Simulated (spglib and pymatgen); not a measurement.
**RbNdSe2 in R-3m**

Space group R-3m, hexagonal axes (No. 166); a = b = 4.3678 Å, c = 23.9019 Å, α = β = 90.00°, γ = 120.00°

```csv
atom,site,symmetry,x,y,z
Rb,3a,-3m,0.0000,0.0000,0.0000
Nd,3b,-3m,0.0000,0.0000,0.5000
Se,6c,3m,0.0000,0.0000,0.2339
```

Problem. List all atoms of the conventional cell.

Solution. 12 atoms, in fractional coordinates:

| atom | x | y | z |
|---|---|---|---|
| Rb | 0.0000 | 0.0000 | 0.0000 |
| Rb | 0.3333 | 0.6667 | 0.6667 |
| Rb | 0.6667 | 0.3333 | 0.3333 |
| Nd | 0.0000 | 0.0000 | 0.5000 |
| Nd | 0.3333 | 0.6667 | 0.1667 |
| Nd | 0.6667 | 0.3333 | 0.8333 |
| Se | 0.0000 | 0.0000 | 0.2339 |
| Se | 0.0000 | 0.0000 | 0.7661 |
| Se | 0.3333 | 0.6667 | 0.4328 |
| Se | 0.3333 | 0.6667 | 0.9006 |
| Se | 0.6667 | 0.3333 | 0.0994 |
| Se | 0.6667 | 0.3333 | 0.5672 |

Structure: Materials Project mp-10779, relaxed with DFT. Analysis: spglib and pymatgen, 0.01 Å.
